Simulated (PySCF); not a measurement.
Gas-phase reaction: 3 C4H10 (n-butane) = 4 C2H6 + C4H6 (butadiene)

Method: PySCF energies plus ideal-gas RRHO corrections (1 bar). 'Table' is the NASA 1993 thermochemical table (part measured, part estimated). † marks an energy on the PBE0/def2-TZVP geometry and frequencies. MP2 freezes the core. All species are closed-shell singlets. MP2 isn't extrapolated to the basis-set limit.

PBE0/def2-SVP† gives ΔH°(298 K) = 190.6 kJ.

Q: What does MP2/def2-TZVPP† give, and where does the table lie?

A: MP2/def2-TZVPP†: 171.8 kJ. Table: 152.0 kJ.
